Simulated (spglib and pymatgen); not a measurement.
Simulated powder pattern, Co Kα, λ = 1.79026 Å (kinematic, ideal powder, no thermal factors, no anomalous dispersion; the 14 strongest lines at most, above 1 %, up to 2θ = 90°):

| 2θ (°) | I/Imax (%) |
|---|---|
| 25.69 | 8.2 |
| 37.47 | 100 |
| 40.72 | 74 |
| 41.47 | 59 |
| 47.34 | 30 |
| 49.42 | 32 |
| 52.80 | 24 |
| 57.70 | 7.6 |
| 64.18 | 10 |
| 64.73 | 7.4 |
| 69.27 | 28 |
| 73.60 | 17 |
| 77.25 | 33 |
| 89.83 | 9.9 |

**Question.** To which candidate does the pattern belong?
A) CeRhPb, P-62m (No. 189), a = b = 7.7239 Å, c = 4.0264 Å, α = β = 90.00°, γ = 120.00°
B) CeCuPb, P6₃mc (No. 186), a = b = 4.6615 Å, c = 7.7673 Å, α = β = 90.00°, γ = 120.00°
C) CeBRh3, Pm-3m (No. 221), a = b = c = 4.2115 Å, α = β = γ = 90.00°
D) CeIn5Rh, P4/mmm (No. 123), a = b = 4.6955 Å, c = 7.5362 Å, α = β = γ = 90.00°

**Answer.** A, CeRhPb, P-62m (No. 189), a = b = 7.7239 Å, c = 4.0264 Å, α = β = 90.00°, γ = 120.00°

Other candidates: CeCuPb, DFT-relaxed, Materials Project mp-1096897; CeIn5Rh, DFT-relaxed, Materials Project mp-20294; CeBRh3, DFT-relaxed, Materials Project mp-510376.

The structure is the DFT-relaxed one (GGA, GGA+U or r2SCAN) of Materials Project entry mp-1079682. (spglib and pymatgen; tolerance 0.01 Å.)
